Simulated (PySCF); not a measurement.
Gas-phase reaction: GeCl₄ + 4 H → GeH₂Cl₂ + 2 HCl

Energies from PySCF, thermal terms from the rigid-rotor harmonic-oscillator model, ideal gas at 1 bar. † marks an energy on the PBE0/def2-TZVP geometry and frequencies; other levels use their own. CCSD(T) freezes the core. 6-31G* has spherical d functions here. Open shells (unrestricted): H (multiplicity 2); the rest are closed-shell singlets. B3LYP is the form with VWN-RPA correlation. Ge: all electrons, no relativistic terms. CCSD(T) isn't extrapolated to the basis-set limit; its ΔH°(298 K) is -731.9 kJ in def2-SVP and -763.0 kJ in def2-TZVPP. The harmonic model lacks anharmonicity and excited electronic states, which grow with temperature; levels with a mode under 35 cm⁻¹ are left out.

ΔH° and ΔS° at 298 K: B3LYP/6-31G* -762 kJ, -134 J/K; BLYP/def2-TZVP† -773 kJ, -133 J/K; CCSD(T)/def2-SVP† -732 kJ, -133 J/K.

Task: With the heat capacities included, give log10 K (1 bar) at 600, 800, 1600, 1800, 2500 K from B3LYP/6-31G*, BLYP/def2-TZVP†, CCSD(T)/def2-SVP†.

Result: 
```tsv
T (K)	B3LYP/6-31G*	BLYP/def2-TZVP†	CCSD(T)/def2-SVP†
600	58.8	59.8	56.2
800	41.8	42.6	39.9
1600	15.9	16.3	15.0
1800	13.0	13.3	12.1
2500	6.3	6.6	5.7
```
